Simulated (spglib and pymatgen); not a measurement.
BaCuTeF structure problem

Space group P4/nmm, origin choice 1 (No. 129); a = b = 4.4488 Å, c = 9.5267 Å, α = β = γ = 90.00°

```
atom  site  symmetry       x       y       z
----  ----  --------  ------  ------  ------
Ba      2c       4mm  0.5000  0.0000  0.3412
Cu      2a      -4m2  0.0000  0.0000  0.0000
Te      2c       4mm  0.0000  0.5000  0.1591
F       2b      -4m2  0.5000  0.5000  0.5000
```

Task: Compute the powder pattern for Cu Kα radiation (λ = 1.54184 Å).

Result: Simulated powder pattern, Cu Kα, λ = 1.54184 Å (kinematic, ideal powder, no thermal factors, no anomalous dispersion; the 30 strongest lines at most, above 1 %, up to 2θ = 90°):

| 2θ (°) | d (Å) | I/Imax (%) | hkl |
|---|---|---|---|
| 9.28 | 9.527 | 10 | (001) |
| 27.43 | 3.251 | 100 | (102) |
| 28.10 | 3.176 | 1.4 | (003) |
| 28.37 | 3.146 | 23 | (110) |
| 29.91 | 2.987 | 4.3 | (111) |
| 34.16 | 2.625 | 40 | (112) |
| 37.77 | 2.382 | 1.2 | (004) |
| 40.36 | 2.235 | 1.1 | (113) |
| 40.56 | 2.224 | 38 | (200) |
| 41.70 | 2.166 | 1.2 | (201) |
| 43.08 | 2.100 | 20 | (104) |
| 47.91 | 1.899 | 26 | (114) |
| 49.66 | 1.836 | 38 | (212) |
| 50.07 | 1.822 | 1.2 | (203) |
| 56.62 | 1.626 | 1.6 | (204) |
| 58.10 | 1.588 | 6.0 | (006) |
| 58.70 | 1.573 | 12 | (220) |
| 60.65 | 1.527 | 14 | (214) |
| 65.90 | 1.417 | 4.0 | (116) |
| 65.98 | 1.416 | 8.1 | (302) |
| 66.46 | 1.407 | 4.4 | (310) |
| 69.69 | 1.349 | 8.9 | (312) |
| 73.24 | 1.292 | 12 | (206) |
| 75.53 | 1.259 | 3.8 | (304) |
| 79.05 | 1.211 | 11 | (314) |
| 80.39 | 1.194 | 9.4 | (322) |
| 84.16 | 1.150 | 5.0 | (108) |
| 87.25 | 1.117 | 7.5 | (226) |
| 87.76 | 1.112 | 4.0 | (400) |
| 89.44 | 1.096 | 5.2 | (324) |

The structure is the DFT-relaxed one (GGA, GGA+U or r2SCAN) of Materials Project entry mp-13287. Worked out with spglib and pymatgen to 0.01 Å.
